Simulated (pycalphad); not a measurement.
**Phase fractions of Ti-23.1Ta (at.%)**

CALPHAD calculation (pycalphad, COST 507 light-alloy database (1999)), 1 atm. These are 1990s assessments: newer ones move some temperatures and phases. Amounts are mole fractions of atoms. Diffusion is slow at the low end, where real alloys seldom reach equilibrium.

```tsv
T (K)	LIQUID	BCC_A2	HCP_A3
2210	1.000	-	-
2130	0.243	0.757	-
970	-	?	-
890	-	0.493	0.507
810	-	?	?
730	-	0.276	0.724
650	-	0.256	0.744
570	-	0.246	0.754
```

Task: Complete the blanks.

Result: 
- 970, BCC_A2: 1.000
- 810, BCC_A2: 0.317
- 810, HCP_A3: 0.683

BCC_A2 is bcc; HCP_A3 is hcp.
